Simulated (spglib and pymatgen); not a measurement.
**DyAgSe$_{2}$ structure problem**

This cell was written in a non-standard basis with a shifted origin.

```
CELL_PARAMETERS angstrom
      1.15061     4.14018     5.94552
     -3.39234    -4.36872     1.03564
      3.16051     0.36873    11.90795
ATOMIC_POSITIONS crystal
  Ag 0.94570 0.30390 0.05096
  Ag 0.94570 0.80390 0.80096
  Dy 0.94570 0.80390 0.26178
  Dy 0.94570 0.30390 0.51178
  Se 0.94570 0.80390 0.02787
  Se 0.94570 0.80390 0.49170
  Se 0.94570 0.30390 0.74170
  Se 0.94570 0.30390 0.27787
```

**Question.** Reduce this cell to its standard setting and name the space group.

**Answer.** Tetragonal, point group 4mm, Pearson symbol tI16; the primitive cell holds 8 atoms. Sites, in one of the equivalent choices of origin:

Space group I4₁md (No. 109); a = 5.627 Å, b = 5.627 Å, c = 12.326 Å, α = 90.00°, β = 90.00°, γ = 90.00°

| atom | site | symmetry | x | y | z |
|---|---|---|---|---|---|
| Dy | 4a | 2mm. | 0.0000 | 0.0000 | 0.5012 |
| Ag | 4a | 2mm. | 0.0000 | 0.0000 | 0.0404 |
| Se | 4a | 2mm. | 0.0000 | 0.0000 | 0.7311 |
| Se | 4a | 2mm. | 0.0000 | 0.0000 | 0.2673 |

Coordinates from mp-1095026 of the Materials Project (computed, not measured). (spglib and pymatgen; tolerance 0.01 Å.)
